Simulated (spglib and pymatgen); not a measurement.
**K$_{2}$SnTe$_{3}$ in Cmce**

Space group Cmce (No. 64); a = 23.2877 Å, b = 8.7388 Å, c = 8.7698 Å, α = 90.00°, β = 90.00°, γ = 90.00°

| atom | site | symmetry | x | y | z |
|---|---|---|---|---|---|
| K | 8d | 2.. | 0.0777 | 0.0000 | 0.0000 |
| K | 8d | 2.. | 0.2344 | 0.0000 | 0.0000 |
| Sn | 8d | 2.. | 0.4156 | 0.0000 | 0.0000 |
| Te | 16g | 1 | 0.1496 | 0.1848 | 0.3148 |
| Te | 8f | m.. | 0.0000 | 0.3331 | 0.1667 |

Task: Decompose the zone-centre vibrations into irreducible representations and say which are IR or Raman active.

Result: Point group mmm, 24 atoms in the primitive cell, 72 modes. Γ = 8Ag + 10B1g + 10B2g + 8B3g + 7Au + 11B1u + 11B2u + 7B3u. Acoustic: B1u + B2u + B3u. IR active: 10B1u + 10B2u + 6B3u. Raman active: 8Ag + 10B1g + 10B2g + 8B3g. Silent: 7Au. (Labels as in phonopy's character tables, standard setting.)

Structure: Materials Project mp-29835, relaxed with DFT. Worked out with spglib and pymatgen to 0.01 Å.
